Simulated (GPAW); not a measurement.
Worked example: self-consistent single point of Na2H6Pt (P1, 9 atoms in the cell) in GPAW

Level of theory: LDA (Perdew-Wang 92), GPAW PAW datasets LDA (gpaw-data 1.0.1) (plane waves; GPAW).

The input file:

```python
from ase import Atoms
from ase.units import GPa
from gpaw import GPAW, PW

atoms = Atoms(['Na', 'Na', 'H', 'H', 'H', 'H', 'H', 'H', 'Pt'],
              cell=[[0.000000, 3.629315, 3.629315],
                    [3.629315, 0.000000, 3.629315],
                    [3.629315, 3.629315, 0.000000]],
              scaled_positions=[[0.778097, 0.733798, 0.738441],
                                [0.237579, 0.243801, 0.250675],
                                [0.769543, 0.757039, 0.236585],
                                [0.209691, 0.240273, 0.756873],
                                [0.249585, 0.761584, 0.789567],
                                [0.786440, 0.257083, 0.217329],
                                [0.743885, 0.232043, 0.791861],
                                [0.217499, 0.775722, 0.209887],
                                [0.007680, -0.001344, 0.008780]],
              pbc=True)

calc = GPAW(mode=PW(850),
            xc='LDA',
            kpts={'size': (4, 4, 4), 'gamma': True},
            occupations={'name': 'methfessel-paxton', 'width': 0.02, 'order': 0},
            nbands=-8,
            convergence={'forces': 0.001, 'bands': -6},
            symmetry={'symmorphic': False, 'tolerance': 0.0005},
            maxiter=120,
            txt='-')

atoms.calc = calc

energy = atoms.get_potential_energy()
print('Energy (eV):', round(energy, 6))
forces = atoms.get_forces()
print('Forces (eV/Ang):')
print(forces.round(5))
stress = atoms.get_stress()
print('Stress (GPa, Voigt):', (stress / GPa).round(4))
```

Output (repeated stretches shortened):

```
Input parameters:
  convergence: {bands: -6,
                forces: 0.001}
  kpts: {gamma: True,
         size: (4, 4, 4)}
  maxiter: 120
  mode: {ecut: 850.0,
         name: pw}
  nbands: -8
  occupations: {name: methfessel-paxton,
                order: 0,
                width: 0.02}
  symmetry: {symmorphic: False,
             tolerance: 0.0005}

species:
  Na:
    name: Sodium
    Z: 11.0
    valence: 7
    core: 4
    charge: 0.0
    file: Na.LDA.gz

    # Using partial waves for Na as LCAO basis

  H:
    name: Hydrogen
    Z: 1.0
    valence: 1
    core: 0
    charge: 0.0
    file: H.LDA.gz

    # Using partial waves for H as LCAO basis

  Pt:
    name: Platinum
    Z: 78.0
    valence: 16
    core: 62
    charge: 0.0
    file: Pt.LDA.gz

    # Using partial waves for Pt as LCAO basis

Reference energy: -508966.939707  # eV

Spin-paired calculation

Convergence criteria:
 Maximum [total energy] change in last 3 cyles: 0.0005 eV / valence electron
 Maximum integral of absolute [dens]ity change: 0.0001 electrons / valence electron
 Maximum integral of absolute [eigenst]ate change: 4e-08 eV^2 / valence electron
 Maximum change in the atomic [forces] across last 2 cycles: 0.001 eV/Ang OR
Maximum error relative to the maximum force is below inf
 Maximum number of scf [iter]ations: 120

Symmetries present (total): 1
Symmetries with fractional translations: 0
64 k-points: 4 x 4 x 4 Monkhorst-Pack grid + [1/8,1/8,1/8]
36 k-points in the irreducible part of the Brillouin zone
       k-points in crystal coordinates                weights
   0:     0.00000000    0.00000000    0.00000000          1/64
   1:     0.00000000    0.00000000    0.25000000          2/64
   2:     0.00000000    0.00000000    0.50000000          1/64
   3:     0.00000000    0.25000000   -0.25000000          2/64
   4:     0.00000000    0.25000000    0.00000000          2/64
   5:     0.00000000    0.25000000    0.25000000          2/64
   6:     0.00000000    0.25000000    0.50000000          2/64
   7:     0.00000000    0.50000000    0.00000000          1/64
   8:     0.00000000    0.50000000    0.25000000          2/64
   9:     0.00000000    0.50000000    0.50000000          1/64
          ...
  35:     0.50000000    0.50000000    0.50000000          1/64

Wave functions: Plane wave expansion
  Cutoff energy: 850.000 eV
  Number of coefficients (min, max): 5329, 5410
  Pulay-stress correction: 0.000000 eV/Ang^3 (de/decut=0.000000)

Occupation numbers: Methfessel-Paxton:
  width: 0.0200  # eV
  order: 0

Eigensolver

Densities:
  Coarse grid: 35*35*35 grid
  Fine grid: 70*70*70 grid
  Total Charge: 0.000000

Density mixing:
  Method: separate
  Backend: pulay
  Linear mixing parameter: 0.05
  old densities: 5
  Damping of long wavelength oscillations: 50

Hamiltonian:
  XC and Coulomb potentials evaluated on a 70*70*70 grid
  External potential:
    NoExternalPotential

Number of atoms: 9
Number of atomic orbitals: 32
Number of bands in calculation: 26
Number of valence electrons: 36
Bands to converge: 20

Density initialized from atomic densities
  26 bands from LCAO basis set

Atomic positions and initial magnetic moments

Positions:
   0 Na     5.343219    5.503994    5.487143    ( 0.0000,  0.0000,  0.0000)
   1 Na     1.794609    1.772028    1.747080    ( 0.0000,  0.0000,  0.0000)
   2 H      3.606174    3.651555    5.540447    ( 0.0000,  0.0000,  0.0000)
   3 H      3.618957    3.507965    1.633061    ( 0.0000,  0.0000,  0.0000)
   4 H      5.629616    3.771410    3.669851    ( 0.0000,  0.0000,  0.0000)
   5 H      1.721791    3.642994    3.787274    ( 0.0000,  0.0000,  0.0000)
   6 H      3.716070    5.573706    3.541950    ( 0.0000,  0.0000,  0.0000)
   7 H      3.577086    1.551118    3.604712    ( 0.0000,  0.0000,  0.0000)
   8 Pt     0.026988    0.059739    0.022995    ( 0.0000,  0.0000,  0.0000)

Unit cell:
           periodic     x           y           z      points  spacing
  1. axis:    yes    0.000000    3.629315    3.629315    35     0.1197
  2. axis:    yes    3.629315    0.000000    3.629315    35     0.1197
  3. axis:    yes    3.629315    3.629315    0.000000    35     0.1197

  Lengths:   5.132626   5.132626   5.132626
  Angles:   60.000000  60.000000  60.000000

Effective grid spacing dv^(1/3) = 0.1306

     iter     time        total  log10-change:
                         energy   eigst   dens  force
iter:   1 --:--:--   -38.060023   +0.29
iter:   2 --:--:--   -37.402286   -1.20  -1.08
iter:   3 --:--:--   -35.809305   -0.51  -1.11
iter:   4 --:--:--   -35.368495   -2.25  -1.43
iter:   5 --:--:--   -34.956797   -1.28  -1.53
iter:   6 --:--:--   -34.965630   -2.72  -2.16
iter:   7 --:--:--   -34.949890c  -2.47  -2.29
iter:   8 --:--:--   -34.948827c  -3.59  -2.44
iter:   9 --:--:--   -34.944252c  -3.25  -2.65
iter:  10 --:--:--   -34.944105c  -4.83  -3.18
iter:  11 --:--:--   -34.944107c  -5.90  -3.63
iter:  12 --:--:--   -34.944096c  -5.63  -3.62
iter:  13 --:--:--   -34.944085c  -6.26  -3.79
iter:  14 --:--:--   -34.944093c  -6.55  -4.05c
iter:  15 --:--:--   -34.944091c  -6.91  -3.95
iter:  16 --:--:--   -34.944091c  -6.90  -4.03c
iter:  17 --:--:--   -34.944089c  -7.53c -4.01c
iter:  18 --:--:--   -34.944085c  -6.95  -4.05c
iter:  19 --:--:--   -34.944085c  -7.98c -4.28c -1.82
iter:  20 --:--:--   -34.944084c  -8.00c -4.36c -3.23c

Converged after 20 iterations.

Dipole moment: (-0.790795, -1.578347, -0.638365) |e|*Ang

Energy contributions relative to reference atoms: (reference = -508966.939707)

Kinetic:        +12.934987
Potential:      -20.564491
External:        +0.000000
XC:             -26.821482
Entropy (-ST):   +0.000000
Local:           -0.493097
SIC:             +0.000000
--------------------------
Free energy:    -34.944084
Extrapolated:   -34.944084

Showing only first 2 kpts
 Kpt  Band  Eigenvalues  Occupancy
  0    16     -0.69782    2.00000
  0    17     -0.62725    2.00000
  0    18      5.01282    0.00000
  0    19      6.17038    0.00000

  1    16     -0.81439    2.00000
  1    17     -0.49337    2.00000
  1    18      5.11522    0.00000
  1    19      5.46950    0.00000

Fermi level: 1.08153

Gap: 2.848 eV
Transition (v -> c):
  (s=0, k=26, n=17, [0.50, 0.00, 0.00]) -> (s=0, k=33, n=18, [0.50, 0.50, 0.00])
Direct/indirect transitions are different
Direct gap: 3.704 eV
Transition at: (s=0, k=33, n=17, [0.50, 0.50, 0.00])
Energy (eV): -34.944084

Forces in eV/Ang:
  0 Na    0.20111   -0.11673   -0.01762
  1 Na    0.00872    0.14652    0.10335
  2 H     0.16942    0.19774    1.12066
  3 H    -0.02725    0.35966    0.02239
  4 H     0.42668   -0.17188   -0.07547
  5 H    -0.79105    0.12250   -0.33329
  6 H    -0.14805    0.88437    0.17903
  7 H     0.02029    2.55476    0.17193
  8 Pt    0.13958   -3.98356   -1.17449

Stress tensor:
     0.029080    -0.003849     0.003013
    -0.003849    -0.016166     0.000990
     0.003013     0.000990     0.027714
Stress (GPa, Voigt): [ 4.6592 -2.5901  4.4402  0.1587  0.4827 -0.6166]
```

The run converged in 20 iterations. GPAW prints stress with tension positive.

The starting cell comes from a database of computed structures (which also holds hypothetical and non-ambient phases and stackings), without a prior relaxation at this level. Its atoms were displaced at random from the sites of space group no. 225. Spin-orbit coupling is off. Forces in this geometry exceed 1 eV/Å.

Cost on one core of a shared machine: roughly 4 min.
